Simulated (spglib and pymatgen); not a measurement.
```
ZrTl2PbSe4
1.0
    8.04994    -4.30861     0.00000
    8.04994     4.30861     0.00000
   -2.31969     0.00000     6.79113
Zr Tl Pb Se
2 4 2 8
Direct
  0.87518   0.12482   0.25000
  0.12482   0.87518   0.75000
  0.37763   0.12583   0.26936
  0.62237   0.87417   0.73064
  0.87417   0.62237   0.23064
  0.12583   0.37763   0.76936
  0.37669   0.62331   0.25000
  0.62331   0.37669   0.75000
  0.79705   0.00473   0.49659
  0.20295   0.99527   0.50341
  0.99527   0.20295   0.00341
  0.00473   0.79705   0.99659
  0.54812   0.23574   0.03326
  0.45188   0.76426   0.96674
  0.76426   0.45188   0.46674
  0.23574   0.54812   0.53326
```

Task: Compute the reciprocal basis b1, b2, b3 (a_i·b_j = 2π δ_ij).

Result: rows in 1/Å:
```
 0.3903  -0.7291   0.1333
 0.3903   0.7291   0.1333
 0.0000   0.0000   0.9252
```

Zone volume 0.5265 Å⁻³.

Task: How many irreducible k-points remain of a Γ-centred 3×3×4 mesh, with time reversal?

Result: 14 of 36.

Structure: Materials Project mp-1189464, relaxed with DFT. Analysis: spglib and pymatgen, 0.01 Å.
